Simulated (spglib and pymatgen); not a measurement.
Space group Fm-3m (No. 225); a = b = c = 8.8329 Å, α = β = γ = 90.00°

| atom | site | symmetry | x | y | z |
|---|---|---|---|---|---|
| Cs | 8c | -43m | 0.2500 | 0.2500 | 0.2500 |
| Na | 4b | m-3m | 0.5000 | 0.5000 | 0.5000 |
| Li | 4a | m-3m | 0.0000 | 0.0000 | 0.0000 |
| F | 24e | 4m.m | 0.0000 | 0.0000 | 0.2350 |

Problem. Compute the powder pattern for Cu Kα radiation (λ = 1.54184 Å).

Solution. Simulated powder pattern, Cu Kα, λ = 1.54184 Å (kinematic, ideal powder, no thermal factors, no anomalous dispersion; the 30 strongest lines at most, above 1 %, up to 2θ = 90°):

| 2θ (°) | d (Å) | I/Imax (%) | hkl |
|---|---|---|---|
| 20.11 | 4.416 | 66 | (200) |
| 28.58 | 3.123 | 100 | (220) |
| 33.65 | 2.663 | 1.1 | (311) |
| 35.20 | 2.550 | 74 | (222) |
| 40.87 | 2.208 | 49 | (400) |
| 44.72 | 2.026 | 1.2 | (331) |
| 45.95 | 1.975 | 32 | (420) |
| 50.63 | 1.803 | 40 | (422) |
| 59.17 | 1.561 | 29 | (440) |
| 63.16 | 1.472 | 17 | (442)+(600) |
| 67.01 | 1.397 | 19 | (620) |
| 70.75 | 1.332 | 24 | (622) |
| 74.41 | 1.275 | 9.3 | (444) |
| 78.01 | 1.225 | 7.4 | (640) |
| 81.56 | 1.180 | 22 | (642) |
| 88.57 | 1.104 | 4.4 | (800) |

Coordinates from mp-989559 of the Materials Project (computed, not measured). By spglib and pymatgen, symprec 0.01 Å.
